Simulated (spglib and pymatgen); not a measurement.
Er4Ge6Rh7 in Im-3m

Space group Im-3m (No. 229); a = b = c = 8.301 Å, α = β = γ = 90.00°

| atom | site | symmetry | x | y | z |
|---|---|---|---|---|---|
| Er | 8c | .-3m | 0.2500 | 0.2500 | 0.2500 |
| Ge | 12e | 4m.m | 0.0000 | 0.0000 | 0.3209 |
| Rh | 12d | -4m.2 | 0.0000 | 0.2500 | 0.5000 |
| Rh | 2a | m-3m | 0.0000 | 0.0000 | 0.0000 |

**Question.** What layers does a cut along (110) meet, and what is the surface unit cell?

**Answer.** Surface mesh 7.189 Å × 7.189 Å, angle 109.5°, area 48.73 Å². The stacking repeats (up to a lateral shift) every 5.870 Å. Layers (atoms within 0.1 Å grouped), per mesh:

```json
[
 {"layer": "1", "height (Å)": "0.00", "atoms": "Ge2 Rh Er2", "gap to next (Å)": "1.47"},
 {"layer": "2", "height (Å)": "1.47", "atoms": "Rh2", "gap to next (Å)": "0.42"},
 {"layer": "3", "height (Å)": "1.88", "atoms": "Ge2", "gap to next (Å)": "1.05"},
 {"layer": "4", "height (Å)": "2.93", "atoms": "Er2 Rh2", "gap to next (Å)": "1.05"},
 {"layer": "5", "height (Å)": "3.99", "atoms": "Ge2", "gap to next (Å)": "0.42"},
 {"layer": "6", "height (Å)": "4.40", "atoms": "Rh2", "gap to next (Å)": "1.47"}
]
```

Structure: Materials Project mp-1106353, relaxed with DFT. (spglib and pymatgen; tolerance 0.01 Å.)
